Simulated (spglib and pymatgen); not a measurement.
Space group R-3, hexagonal axes (No. 148); a = b = 12.3525 Å, c = 15.0833 Å, α = β = 90.00°, γ = 120.00°

```tsv
atom	site	symmetry	x	y	z
Co	18f	1	0.1700	0.3338	0.0749
Co	6c	3.	0.0000	0.0000	0.2573
Sn	18f	1	0.1667	0.0045	0.1607
Sn	18f	1	0.0626	0.4530	0.1095
Se	18f	1	0.2780	0.2170	0.0623
Se	18f	1	0.1630	0.1746	0.3340
```

Problem. Which reflections appear in the electron diffraction pattern down [210]?

Solution. one of each Friedel pair, out to 0.51 1/Å (kinematic intensities, thin crystal, no double diffraction; above 0.5 % of the strongest):

| hkl | g (1/Å) | d (Å) | I (%) |
|---|---|---|---|
| 1 -2 0 | 0.162 | 6.176 | 6.1 |
| 003 | 0.199 | 5.028 | 12 |
| 1 -2 3 | 0.256 | 3.899 | 1.7 |
| 1 -2 -3 | 0.256 | 3.899 | 0.7 |
| 2 -4 3 | 0.380 | 2.631 | 0.6 |
| 2 -4 -3 | 0.380 | 2.631 | 8.0 |
| 006 | 0.398 | 2.514 | 0.8 |
| 1 -2 6 | 0.429 | 2.328 | 72 |
| 1 -2 -6 | 0.429 | 2.328 | 1.3 |
| 3 -6 0 | 0.486 | 2.059 | 35 |
| 2 -4 6 | 0.513 | 1.950 | 48 |
| 2 -4 -6 | 0.513 | 1.950 | 100 |

The structure is the DFT-relaxed one (GGA, GGA+U or r2SCAN) of Materials Project entry mp-570152. (spglib and pymatgen; tolerance 0.01 Å.)
